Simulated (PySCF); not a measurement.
Gas-phase reaction: 2 CH3SiH2 + C4H8 (trans-2-butene) + Si ⇌ 3 vinylsilane

Method: PySCF energies plus ideal-gas RRHO corrections (1 bar). † marks an energy on the PBE0/def2-TZVP geometry and frequencies; other levels use their own. CCSD(T) freezes the core. Open shells (unrestricted): CH3SiH2 (multiplicity 2), Si (multiplicity 3); the rest are closed-shell singlets. Spin-orbit splitting is ignored; it lowers the true energy and changes the entropy of Si. CH3SiH2: computed as isolated molecules; such fragments, hydroxides, amides, oligomers or adducts are transient or little studied in the gas. CCSD(T) isn't extrapolated to the basis-set limit.

PBE0/def2-QZVP† gives ΔH°(298 K) = -391 kJ.

Task: What do ωB97M-V/def2-TZVP†, CCSD(T)/def2-SVP†, PBE0/def2-TZVP give?

Result: ωB97M-V/def2-TZVP†: -456 kJ; CCSD(T)/def2-SVP†: -391 kJ; PBE0/def2-TZVP: -392 kJ. For scale, ΔH°(298 K) is -391 kJ at this level, -456 kJ at ωB97M-V/def2-TZVP†, and runs from -537 to -270 kJ over the 19 levels computed.
